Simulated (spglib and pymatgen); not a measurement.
# VI2 in P-3m1

Space group P-3m1 (No. 164); a = b = 4.1164 Å, c = 7.1192 Å, α = β = 90.00°, γ = 120.00°

```
atom  site  symmetry       x       y       z
----  ----  --------  ------  ------  ------
V       1a      -3m.  0.0000  0.0000  0.0000
I       2d       3m.  0.3333  0.6667  0.2232
```

In a 2×2×2 supercell of the conventional cell, repeated periodically, the I atom at (0.3333, 0.6667, 0.2232) of the first cell is replaced by Sc; no atom relaxes.

### Question
What space group results, and how do the sites split?

### Answer
Trigonal, point group 3m (order 6, from 12), Pearson symbol hP24. (No energy is implied.) Sites in one of the equivalent settings:

Space group P3m1 (No. 156); a = b = 8.233 Å, c = 14.238 Å, α = β = 90.00°, γ = 120.00°

```csv
atom,site,symmetry,x,y,z
V,3d,.m.,0.3333,0.1667,0.0000
V,3d,.m.,0.3333,0.1667,0.5000
V,1b,3m.,0.3333,0.6667,0.0000
V,1b,3m.,0.3333,0.6667,0.5000
I,3d,.m.,0.1667,0.3333,0.3884
I,3d,.m.,0.1667,0.3333,0.8884
I,1c,3m.,0.6667,0.3333,0.3884
I,1c,3m.,0.6667,0.3333,0.8884
Sc,1a,3m.,0.0000,0.0000,0.1116
I,1a,3m.,0.0000,0.0000,0.6116
I,3d,.m.,0.5000,0.5000,0.1116
I,3d,.m.,0.5000,0.5000,0.6116
```

The structure is the DFT-relaxed one (GGA, GGA+U or r2SCAN) of Materials Project entry mp-1018138. Analysis: spglib and pymatgen, 0.01 Å.
